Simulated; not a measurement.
Species: ClF₃Si, SMILES `F[Si](F)(F)Cl` (charge 0, multiplicity 1).

Task: Give a relaxed geometry from PBE0-D3(BJ)/def2-TZVP.

Result: the end point of this relaxation (outside a Z-matrix the atoms follow the SMILES, hydrogens last).
Z-matrix (Å, degrees):
```
Si
F 1 1.5664
F 1 1.5664 2 108.51
F 1 1.5664 2 108.51 3 117.73
Cl 1 2.0001 2 110.41 3 -121.14
```
